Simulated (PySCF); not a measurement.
Gas-phase reaction: GaF₃ + 3 BrF → GaBr₃ + 3 F₂

Energies from PySCF (xtb for GFN2), thermal terms from the rigid-rotor harmonic-oscillator model, ideal gas at 1 bar. † marks an energy on the PBE0/def2-TZVP geometry and frequencies; other levels use their own. MP2 and CCSD(T) freeze the core. All species are closed-shell singlets. Br, Ga: all electrons, no relativistic terms. MP2 isn't extrapolated to the basis-set limit. CCSD(T) isn't extrapolated to the basis-set limit.

```
level                ΔH°(298 K), kJ
-------------------  --------------
CCSD(T)/def2-TZVPP†             ___
GFN2-xTB                        ___
HF/def2-TZVP†                   ___
MP2/def2-SVP†                   ___
PBE/def2-TZVP†                  707
PBE0/def2-SVP†                  670
r2SCAN/def2-TZVP†               719
ωB97M-V/def2-TZVP†              746
```

**Question.** Some entries are withheld; supply them.

**Answer.** 
- CCSD(T)/def2-TZVPP†, ΔH°(298 K), kJ: 729
- GFN2-xTB, ΔH°(298 K), kJ: 653
- HF/def2-TZVP†, ΔH°(298 K), kJ: 816
- MP2/def2-SVP†, ΔH°(298 K), kJ: 716
